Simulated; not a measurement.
# K3SBr (built on the sites of a database entry of K3BrO): following an unstable mode

Aim: this structure of K3SBr (built on the sites of a database entry of K3BrO) is to be tested for unstable modes, and one is followed downhill.

Main program and level: unnamed code; DFT PBEsol, scalar-relativistic, plane waves, PAW.

The structure was built from a prototype and need not be the compound's stable phase.

## Step 1: Set-up

Symmetry: Pm-3m, No. 221, cubic system. The conventional cell has a = 5.901 Å, b = 5.901 Å, c = 5.901 Å, α = 90.00°, β = 90.00°, γ = 90.00°. K has 2 S at 2.95 Å and 4 Br at 4.17 Å and 8 K at 4.17 Å nearest. Nearest to Br lie 12 K at 4.17 Å. Nearest to S lie 6 K at 2.95 Å. Farther neighbours and most contacts between anions are not listed.

## Step 2: Phonons on a q mesh

The cell comes from relaxations at this level that are not shown. Stability and thermal properties need the whole zone. Linear response on a 2×2×2 q mesh gives force constants as far as a supercell of that size would, and the tensors from the zone-centre run are typed in so that the long-range dipole term is interpolated apart.

Contents of input.yaml:

```yaml
crystal:
  lattice:
    - [5.9008926545, 0.0, 0.0]
    - [0.0, 5.9008926545, 0.0]
    - [0.0, 0.0, 5.9008926545]
  atoms:
    - { symbol: K, position: [0.0, 0.0, 0.5] }
    - { symbol: K, position: [0.0, 0.5, 0.0] }
    - { symbol: K, position: [0.5, 0.0, 0.0] }
    - { symbol: Br, position: [0.5, 0.5, 0.5] }
    - { symbol: S, position: [0.0, 0.0, 0.0] }
kpoints:
  mp_grid: { grid: [4, 4, 4] }
hamiltonian:
  xc: pbesol
scf:
  occupations: { method: fixed }
output:
  eigenvalues: true
phonons:
  method: dfpt
  qmesh: [2, 2, 2]
  temperatures: { t_max: 1000, t_step: 50 }
  qpath:
    path:
      - [[0.0, 0.0, 0.0], [0.0, 0.5, 0.0], [0.5, 0.5, 0.0], [0.0, 0.0, 0.0], [0.5, 0.5, 0.5], [0.0, 0.5, 0.0]]
      - [[0.5, 0.5, 0.5], [0.5, 0.5, 0.0]]
    npoints: 10
  non_analytic_term:
    high_frequency_dielectric_tensor: [[2.7269, 0.0, 0.0], [0.0, 2.7269, 0.0], [0.0, 0.0, 2.7269]]
    born_effective_charges:
      - { species: K, tensor: [[1.0038, 0.0, 0.0], [0.0, 1.0038, 0.0], [0.0, 0.0, 1.277]] }
      - { species: K, tensor: [[1.0038, 0.0, 0.0], [0.0, 1.277, 0.0], [0.0, 0.0, 1.0038]] }
      - { species: K, tensor: [[1.277, 0.0, 0.0], [0.0, 1.0038, 0.0], [0.0, 0.0, 1.0038]] }
      - { species: Br, tensor: [[-1.3179, 0.0, 0.0], [0.0, -1.3179, 0.0], [0.0, 0.0, -1.3179]] }
      - { species: S, tensor: [[-1.9668, 0.0, 0.0], [0.0, -1.9668, 0.0], [0.0, 0.0, -1.9668]] }
    source: "zone-centre run at this cell"
```

The run is started by

```bash
$ dft run input.yaml --threads 8 --pin off --max-ram 14336MiB --backend cpu --events-out ev --progress --plain --runs-dir out
```

Numbers of over 12 decimals in the logs are rounded to 6 here.

What it wrote:

```text
Engine: dft, aarch64-unknown-linux-gnu
Pseudopotentials: kind: paw
Pseudopotential: K, paw, valence charge 9, recommended cutoff 420 eV (normal), K.paw
Pseudopotential: Br, paw, valence charge 7, recommended cutoff 420 eV (normal), Br.paw
Pseudopotential: S, paw, valence charge 6, recommended cutoff 420 eV (normal), S.paw
Functional definition: PBEsol
  exchange = pbesol_x
  correlation = pbesol_c
Crystal: 5 atoms, lattice volume = 205.472 Å³
Basis set: ecut = 420 eV, 3959 PW (Γ), exchange–correlation on 80×80×80 points (8 copies of the dense FFT grid, shifted against one another)
Bands: 25, of which v1, the nominal top of the filled ones, is band 20 counted from 1 (19 counted from 0)
Symmetry: 48 space group operations
k-points: 10 of 64
Non-local potential: K, projectors of the file, l = 0: 3, l = 1: 2, l = 2: 2
Non-local potential: Br, projectors of the file, l = 0: 2, l = 1: 2, l = 2: 2
Non-local potential: S, projectors of the file, l = 0: 2, l = 1: 2, l = 2: 2
PAW form: soft (Blöchl's): semilocal exchange-correlation on the pseudo side does not see the compensation charge
PAW frozen core: K, regenerated for the run's functional, and the local potential with it (the file was generated under x = pbe(κ = 0.804, μ = 0.219515), c = pbe(β = 0.066725))
PAW frozen core: Br, regenerated for the run's functional, and the local potential with it (the file was generated under x = pbe(κ = 0.804, μ = 0.219515), c = pbe(β = 0.066725))
PAW frozen core: S, regenerated for the run's functional, and the local potential with it (the file was generated under x = pbe(κ = 0.804, μ = 0.219515), c = pbe(β = 0.066725))
PAW one-centre angular grid: K, 110 points (default); XC on 64 Gauss nodes
PAW one-centre angular grid: Br, 110 points (default); XC on 64 Gauss nodes
PAW one-centre angular grid: S, 110 points (default); XC on 64 Gauss nodes
Initial density: superposition of atomic densities (neutral atoms: chi_scale 0, normalization atom), corrected by the library's trained network
Initial wavefunctions: pseudopotential atomic-orbital guess
Functional: x = pbesol(κ = 0.804, μ = 0.123457), c = pbesol(β = 0.046)
SCF iter   1: F=—  HF=-8175.438352 eV  |F-HF|=—  |Δ(HF+E_count)|=         —  Δρ=2.37e-3  dr2=2.48e-2  ethr=1.77e-3  ⟨swp⟩=5.1  Hψ=1076  notcnv=0  defer=22
preconditioner: auto → Resta (q_TF=auto, 2.077 Å⁻¹)  ε∞=2.3  [insulator: Δε(μ)=1.584 eV  Ē_g=13.117 eV  n_scr=26 (ndim 8)  ℏωp=15.1 eV  f_vac=0.149  ε∞_Penn≈2.3]
SCF iter   2: F=—  HF=-8175.429921 eV  |F-HF|=—  |Δ(HF+E_count)|=   8.43e-3  Δρ=7.52e-4  dr2=1.28e-3  ethr=6.21e-5  ⟨swp⟩=2.4  Hψ=434  notcnv=0  defer=26
SCF iter   3: F=—  HF=-8175.429671 eV  |F-HF|=—  |Δ(HF+E_count)|=   2.50e-4  Δρ=3.28e-4  dr2=3.35e-4  ethr=3.21e-6  ⟨swp⟩=2.5  Hψ=410  notcnv=0  defer=26
SCF iter   4: F=—  HF=-8175.429678 eV  |F-HF|=—  |Δ(HF+E_count)|=   7.39e-6  Δρ=6.97e-5  dr2=1.78e-5  ethr=8.38e-7  ⟨swp⟩=3.0  Hψ=406  notcnv=0  defer=26
SCF iter   5: F=—  HF=-8175.429694 eV  |F-HF|=—  |Δ(HF+E_count)|=   1.53e-5  Δρ=2.14e-5  dr2=1.75e-6  ethr=4.45e-8  ⟨swp⟩=2.0  Hψ=310  notcnv=0  defer=18
SCF iter   6: F=—  HF=-8175.429697 eV  |F-HF|=—  |Δ(HF+E_count)|=   3.20e-6  Δρ=6.71e-6  dr2=1.35e-7  ethr=4.38e-9  ⟨swp⟩=2.0  Hψ=411  notcnv=0  defer=12
SCF iter   7: F=—  HF=-8175.429697 eV  |F-HF|=—  |Δ(HF+E_count)|=   2.13e-7  Δρ=1.46e-6  dr2=7.86e-9  ethr=3.37e-10  ⟨swp⟩=2.0  Hψ=411  notcnv=0  defer=12
SCF iter   8: F=—  HF=-8175.429697 eV  |F-HF|=—  |Δ(HF+E_count)|=   3.15e-8  Δρ=2.20e-7  dr2=1.50e-10  ethr=1.96e-11  ⟨swp⟩=2.0  Hψ=408  notcnv=0  defer=12
SCF iter   9: F=-8175.429697 eV  HF=-8175.429697 eV  |F-HF|=3.64e-12  |Δ(HF+E_count)|=  7.55e-10  Δρ=4.17e-8  dr2=4.73e-12  ethr=1.00e-12  ⟨swp⟩=12.2  Hψ=1953  notcnv=0
SCF 1 converged in 9 iterations: F = -8175.429697 eV  dr2 = 4.73e-12
  greatest PAW one-centre occupation: 0.987 electrons in one spin orbital (limit 2), on the K atom at site 1 (counted from 0), in its partial waves of l = 0
NSCF: frozen V_eff on 10 k-points
NSCF: frozen V_eff on 27 k-points
DFPT response loops at q = (0, 0, 0) (fractional): preconditioner auto → Resta (q_TF=auto, 2.077 Å⁻¹)  ε∞=5.9 (no band partly filled); β = 1.00, the filter's whole step (`scf.mixing.beta` (0.50) is not read by the response loops at its default; to damp them type it under 1.00, their step now; it binds the ground state too); Broyden in place of MSR1
NSCF: frozen V_eff on 54 k-points
DFPT response loops at q = (0, 0, -0.5) (fractional): mixed as the last ones told, above
NSCF: frozen V_eff on 54 k-points
DFPT response loops at q = (0, -0.5, -0.5) (fractional): mixed as the last ones told, above
NSCF: frozen V_eff on 54 k-points
DFPT response loops at q = (-0.5, -0.5, -0.5) (fractional): mixed as the last ones told, above
SCF converged after 9 iterations
Free energy (F): -8175.429697 eV
Harris-Foulkes:  -8175.429697 eV  (|F-HF|=3.64e-12)
Internal energy: -8175.429697 eV  (E = F + TS)
E sigma→0 (E₀):  -8175.429697 eV
Fermi energy:    1.807264 eV
--- Per-component energies (eV) ---
  E_band       = -400.463691
  E_kinetic    = 1002.622990
  E_local      = -2479.517375  (includes V_loc(G=0)·N_el)
  E_nonlocal   = 139.545910
  E_hartree    = 862.455820
  E_xc         = -758.884508
  E_vxc        = -683.191474  (∫ρ·V_xc dr)
  E_paw        = -5072.440093  (= ΣΔE_a)
  E_vpaw       = -104.835383  (= ΣTr[D̂ρ^β])
  E_aug_tail   = -0.000009  (compensation charges beyond the density's cutoff)
  E_ewald      = -1869.690307
  E_core_change = 0.477875  (= ΣΔE_core)
  E_smearing   = -0.000000  (= −TS)
  E_closure    = 0.000000  (closes the sum)
  Σ components = -8175.429697   (vs F -8175.429697, Δ=0.00e0)
--- Band table (eV; the first three rows and the last of 10) ---
  k-point 0: bands = [... 16 lower, -0.0467, 1.8073, 1.8073, 1.8073, 3.5138, 5.7067, 5.7067, 6.5403, ... 1 higher]
  k-point 1: bands = [... 16 lower, -0.0476, 1.3665, 1.7559, 1.7559, 4.0684, 5.8735, 6.0039, 6.7034, ... 1 higher]
  k-point 2: bands = [... 16 lower, -0.0484, 1.0031, 1.7066, 1.7066, 4.9366, 5.4884, 6.4611, 6.9427, ... 1 higher]
  k-point 9: bands = [... 16 lower, -0.1471, 0.9070, 0.9070, 0.9070, 6.4297, 6.5257, 6.5257, 6.5257, ... 1 higher]
--- Phonons (Γ-DFPT): 4 representative perturbations + reference (Σ response iterations 12) ---
  ASR residual: 9.324e-5 → 0.000e0 eV/Å²; symmetrization residual: 3.785e-6 eV/Å²
  ASR residual per site (eV/Å²): 3.13e-5 3.13e-5 3.13e-5 9.32e-5 9.14e-5
  Γ frequencies (cm⁻¹): -50.90 -50.90 -50.90 -32.37 -32.37 -32.37 0.00 0.00 0.00 88.35 88.35 88.35 241.94 241.94 241.94
--- Phonons (arbitrary-q DFPT): 4 irreducible q on the 2×2×2 mesh ---
  q = [0.0000, 0.0000, 0.0000] (star 1, of the zone-centre solve; hermiticity 1.67e-6, symmetrization 8.77e-13): -50.90 -50.90 -50.90 -32.37 -32.37 -32.37 -0.00 -0.00 0.00 88.35 88.35 88.35 241.94 241.94 241.94
  q = [0.0000, 0.0000, -0.5000] (star 3, 9 solved perturbations in 216 linear systems a pass and spin channel, the states on 27 of 64 k-point pairs; hermiticity 1.68e-6, symmetrization 6.90e-7): -46.13 -46.13 -31.21 -31.21 -17.61 37.07 37.07 37.32 70.02 79.07 79.07 193.10 216.86 242.12 242.12
  q = [0.0000, -0.5000, -0.5000] (star 3, 9 solved perturbations in 216 linear systems a pass and spin channel, the states on 27 of 64 k-point pairs; hermiticity 1.87e-6, symmetrization 3.56e-7): -58.92 -52.51 -52.51 -24.46 -7.58 -7.58 56.26 56.26 72.43 90.25 170.46 204.59 206.07 206.07 242.28
  q = [-0.5000, -0.5000, -0.5000] (star 1, 4 solved perturbations in 81 linear systems a pass and spin channel, the states on 27 of 64 k-point pairs; hermiticity 1.30e-6, symmetrization 6.56e-7): -59.21 -59.21 -59.21 -49.85 -49.85 -49.85 82.86 82.86 82.86 170.34 170.34 205.89 205.89 205.89 211.11
  sum rule: each row above includes the acoustic sum rule's correction from the zone centre's row sums; it moved no ω² by more than (0.88 cm⁻¹)²
  mesh force constants: q→R imaginary residual 4.04e-18; ASR residual 9.324e-5 → 0.000e0 eV/Å²; symmetrization residual 2.442e-15 eV/Å²
  interpolated dispersion: 63 rows × 15 modes
  density of states and harmonic sums: on the 12×12×12 q-mesh, interpolated from the force constants of a 2×2×2 supercell (with the dipole–dipole term of supplied tensors)
  largest difference from the sums on the solved wave vectors: F 1.62e-1 eV, S 2.17e-4 and C_V 5.49e-5 eV/K
  zero-point energy: 0.079822 eV/cell   skipped modes (ω ≤ 0): 456, of them read as no rigid motion or as one in doubt: 453 (5.361e0 modes/cell left out, lowest -59.21 cm⁻¹)   left out of the sums: 3.57e-1 of the cell's modes: C_V's classical limit lies that fraction below 3 k_B per atom; for a crystal, a wire or a layer, F and S can be off by more, and a phonons.interpolated_qmesh denser along its periods is the remedy for the sampling
```

Run time: 40 s. Hardware: 8 threads of Arm Neoverse V2, shared host; peak memory 1 GiB; 4.8 min of CPU time.

Reading the cycles: dr2 is the Hartree energy of the density residual (eV), the measure of convergence; HF is the Harris–Foulkes estimate of the energy, which meets the free energy F at convergence.

This step gave:

```
gap on the k-mesh                                       : 1.707 eV
volume per atom                                         : 41.09 Å³
sum-rule residual before enforcement                    : 9.32e-5 eV/Å²
lowest frequency on the path                            : -59.21 cm⁻¹
point group                                             : m-3m
highest frequency on the path or at a solved wavevector : 269.6 cm⁻¹
highest optical mode at the zone centre (no LO-TO term) : 241.9 cm⁻¹
lowest optical zone-centre mode                         : -50.9 cm⁻¹
lowest mode on the q mesh (acoustic modes at Γ apart)   : -59.21 cm⁻¹
```

Frequencies (cm⁻¹) solved at each irreducible wavevector; negative means imaginary. Frequencies by wavevector, by row:

```csv
q in reciprocal lattice units,star,mode 1,mode 2,mode 3,mode 4,mode 13,mode 14,mode 15
0 0 0,1,-50.9,-50.9,-50.9,-32.4,241.9,241.9,241.9
0 0 -0.5,3,-46.1,-46.1,-31.2,-31.2,216.9,242.1,242.1
0 -0.5 -0.5,3,-58.9,-52.5,-52.5,-24.5,206.1,206.1,242.3
-0.5 -0.5 -0.5,1,-59.2,-59.2,-59.2,-49.9,205.9,205.9,211.1
```

Interpolated from a 2×2×2 q mesh, with the LO-TO term (at Γ the limit along the path; where Γ stands inside the path, tables give the limit on arrival). Phonon branches along the path, in cm⁻¹:

```csv
point,branch 1,branch 2,branch 3,branch 4,branch 12,branch 13,branch 14,branch 15
Γ,-51,-51,-32,-32,101,242,242,270
halfway,-49,-49,-30,-30,135,242,242,254
X,-46,-46,-31,-31,193,217,242,242
halfway,-55,-43,-43,-40,188,211,237,242
M,-59,-52,-52,-24,205,206,206,242
halfway,-54,-45,-43,-31,136,228,242,252
Γ,-51,-51,-32,-32,101,242,242,270
halfway,-51,-51,-49,-35,138,228,228,252
R,-59,-59,-59,-50,206,206,206,211
halfway,-54,-52,-44,-44,186,208,229,242
X,-46,-46,-31,-31,193,217,242,242
jump to R,-59,-59,-59,-50,206,206,206,211
halfway,-59,-54,-54,-44,199,206,206,236
M,-59,-52,-52,-24,205,206,206,242
```

Symmetry leaves 4 wavevectors to solve. The lowest mode among them, the acoustic zeros apart, lies at q = (-0.5, -0.5, -0.5) and is imaginary, 59.2i cm⁻¹, so the energy falls along it.

## Step 3: The mode frozen in, largest atomic shift 0 Å

The mode followed lies at q = (-0.5, -0.5, -0.5) with frequency 59.2i cm⁻¹ and is 3-fold degenerate, the softest among the wavevectors solved. At small amplitude the distorted cell has space group no. 140 by a symmetry search on the positions. The undistorted cell that holds it gives the zero of energy on the same k mesh.

System of this step: K3SBr (built on the sites of a database entry of K3BrO). The structure is cubic, space group Pm-3m (No. 221). The conventional cell has a = 5.901 Å, b = 5.901 Å, c = 5.901 Å, α = 90.00°, β = 90.00°, γ = 90.00°. Nearest to K lie 2 S at 2.95 Å and 8 K at 4.17 Å and 4 Br at 4.17 Å. Nearest to Br lie 12 K at 4.17 Å. Nearest to S lie 6 K at 2.95 Å. Farther neighbours and most contacts between anions are not listed.

Contents of input.yaml:

```yaml
crystal:
  lattice:
    - [5.9008926545, 5.9008926545, 0.0]
    - [5.9008926545, 0.0, 5.9008926545]
    - [5.9008926545, 0.0, -5.9008926545]
  atoms:
    - { symbol: K, position: [0.0, 0.25, 0.75] }
    - { symbol: K, position: [0.0, 0.75, 0.25] }
    - { symbol: K, position: [0.5, 0.75, 0.75] }
    - { symbol: K, position: [0.5, 0.25, 0.25] }
    - { symbol: K, position: [0.0, 0.75, 0.75] }
    - { symbol: K, position: [0.0, 0.25, 0.25] }
    - { symbol: Br, position: [0.5, 0.25, 0.75] }
    - { symbol: Br, position: [0.5, 0.75, 0.25] }
    - { symbol: S, position: [0.0, 0.5, 0.5] }
    - { symbol: S, position: [0.0, 0.0, 0.0] }
kpoints:
  mp_grid: { grid: [4, 4, 4] }
hamiltonian:
  xc: pbesol
scf:
  occupations: { method: gaussian, width: 0.02 }
output:
  forces: true
  stress: true
  eigenvalues: true
```

What it wrote:

```text
[...]
Crystal: 10 atoms, lattice volume = 410.944 Å³
Basis set: ecut = 420 eV, 7991 PW (Γ), exchange–correlation on 120×120×120 points (8 copies of the dense FFT grid, shifted against one another)
Bands: 50, of which v1, the nominal top of the filled ones, is band 40 counted from 1 (39 counted from 0)
Symmetry: 96 space group operations
[...]
k-points: 8 of 64
[...]
k-point 0: bands = [... 36 lower, 0.9060, 1.8062, 1.8062, 1.8062, 3.5138, 5.7067, 5.7067, 6.4297, ... 5 higher]
  k-point 1: bands = [... 36 lower, 1.0603, 1.6103, 1.6655, 1.6655, 3.9475, 5.8166, 5.9253, 5.9253, ... 5 higher]
  k-point 2: bands = [... 36 lower, 1.3443, 1.3443, 1.3443, 1.3443, 4.8422, 4.8422, 6.4011, 6.4011, ... 5 higher]
  k-point 7: bands = [... 36 lower, 1.3616, 1.3616, 1.6744, 1.6744, 5.1953, 5.1953, 5.7169, 5.7169, ... 5 higher]
[key lines of the parts left out:]
SCF converged after 7 iterations
Free energy (F): -16350.860628 eV
Fermi energy:    2.660113 eV
P = ⅓ Tr σ = 0.0062 GPa (0.062 kbar)
```

The job ended after 1.4 s (8 threads; peak memory 1.1 GiB).

This step gave:

* pressure: 0.006159 GPa
* gap on the k-mesh: 1.708 eV
* energy from the undistorted cell: 0 meV/atom

At this level the gap is 1.71 eV on the k-mesh of the self-consistent run, which can miss the band edges.

## Step 4: The mode frozen in, largest atomic shift 0.6 Å

The atoms are moved along the unstable eigenvector, the largest shift by 0.6 Å, with the cell fixed.

Edit input.yaml of step 3 so:

```diff
@@ -6,6 +6,6 @@
   atoms:
-    - { symbol: K, position: [0.0, 0.25, 0.75] }
-    - { symbol: K, position: [0.0, 0.75, 0.25] }
-    - { symbol: K, position: [0.5, 0.75, 0.75] }
-    - { symbol: K, position: [0.5, 0.25, 0.25] }
+    - { symbol: K, position: [-0.1016795314, 0.3008397657, 0.8008397657] }
+    - { symbol: K, position: [0.1016795314, 0.6991602343, 0.1991602343] }
+    - { symbol: K, position: [0.5, 0.8008397657, 0.6991602343] }
+    - { symbol: K, position: [0.5, 0.1991602343, 0.3008397657] }
     - { symbol: K, position: [0.0, 0.75, 0.75] }
```

What it wrote:

```text
[...]
Crystal: 10 atoms, lattice volume = 410.944 Å³
Basis set: ecut = 420 eV, 7991 PW (Γ), exchange–correlation on 120×120×120 points (8 copies of the dense FFT grid, shifted against one another)
Bands: 50, of which v1, the nominal top of the filled ones, is band 40 counted from 1 (39 counted from 0)
Symmetry: 16 space group operations
[...]
k-points: 13 of 64
[...]
k-point 0: bands = [... 36 lower, 1.0315, 1.7539, 1.7539, 1.8600, 3.5365, 5.7312, 5.7394, 6.4805, ... 5 higher]
  k-point 1: bands = [... 36 lower, 1.1543, 1.6028, 1.6449, 1.7143, 3.9753, 5.8626, 5.9072, 5.9426, ... 5 higher]
  k-point 2: bands = [... 36 lower, 1.3907, 1.3907, 1.4175, 1.4175, 4.8858, 4.8858, 6.2315, 6.2315, ... 5 higher]
  k-point 12: bands = [... 36 lower, 1.1653, 1.6784, 1.6784, 1.7432, 4.9757, 5.4268, 5.4948, 6.1186, ... 5 higher]
[key lines of the parts left out:]
SCF converged after 7 iterations
Free energy (F): -16351.143555 eV
Fermi energy:    2.698268 eV
P = ⅓ Tr σ = -0.3714 GPa (-3.714 kbar)
```

Run time: 2 s. Hardware: 8 threads; peak memory 1.3 GiB; 14 s of CPU time.

Numbers from this step:

```yaml
pressure: -0.3714 GPa
gap_on_the_k_mesh: 1.676 eV
energy_from_the_undistorted_cell: -28.29 meV/atom
```

The energy, extrapolated to zero smearing, is -28.29 meV/atom against the undistorted cell.

The run ends at a pressure of -0.37 GPa, with forces up to 0.17 eV/Å.

## Step 5: Energy along the mode, all amplitudes (two of the runs are shown above)

An imaginary frequency means negative curvature, so the energy should fall and then rise again as anharmonic terms take over.

This step gave:

| Quantity | Value |
| --- | --- |
| depth at the lowest point sampled | 28.29 meV/atom |
| largest atomic shift at that point | 0.6 Å |

Energy from the parent against largest atomic shift:

```csv
largest atomic shift (Å),energy from the parent (meV/atom)
0.000,0
0.040,-0.161
0.080,-0.642
0.140,-1.95
0.220,-4.72
0.320,-9.65
0.450,-17.8
0.600,-28.3
```

Displacement at unit largest shift by atom:

```csv
atom,x (Å),y (Å),z (Å),size
K1,0.00,-1.00,0.00,1.00
K2,0.00,1.00,0.00,1.00
K3,0.00,0.00,1.00,1.00
K4,0.00,0.00,-1.00,1.00
K5,0.00,0.00,0.00,0.00
K6,0.00,0.00,0.00,0.00
Br7,0.00,0.00,0.00,0.00
Br8,0.00,0.00,0.00,0.00
S9,0.00,0.00,0.00,0.00
S10,0.00,0.00,0.00,0.00
```

The lowest of the steps tried is the last one, at 0.6 Å, 28.3 meV/atom below the parent; the bottom of the well need not coincide with a step.

(Continued in part 2 of 2.)

[Logs are printed without paths, hosts, clocks, repeated set-up lines and the standing remarks that a program may print on its own settings, such as how far it seeks lower states.]

[Hosts, paths, dates, database ids (printed as entryN), source tags and the programs' standing remarks are cut or masked in the printed files.]
